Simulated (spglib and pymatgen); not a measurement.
## ErInPt in P-62m

Space group P-62m (No. 189); a = b = 7.5938 Å, c = 3.8176 Å, α = β = 90.00°, γ = 120.00°

| atom | site | symmetry | x | y | z |
|---|---|---|---|---|---|
| Er | 3g | m2m | 0.4054 | 0.4054 | 0.5000 |
| In | 3f | m2m | 0.0000 | 0.2622 | 0.0000 |
| Pt | 2c | -6.. | 0.3333 | 0.6667 | 0.0000 |
| Pt | 1b | -62m | 0.0000 | 0.0000 | 0.5000 |

Problem. Decompose the zone-centre vibrations into irreducible representations and say which are IR or Raman active.

Solution. Point group -6m2, 9 atoms in the primitive cell, 27 modes. Γ = 2A1' + 2A2' + 7E' + A1'' + 4A2'' + 2E''. Acoustic: E' + A2''. IR active: 6E' + 3A2''. Raman active: 2A1' + 6E' + 2E''. Silent: 2A2' + A1''. (Labels as in phonopy's character tables, standard setting.)

The structure is the DFT-relaxed one (GGA, GGA+U or r2SCAN) of Materials Project entry mp-3526. (spglib and pymatgen; tolerance 0.01 Å.)
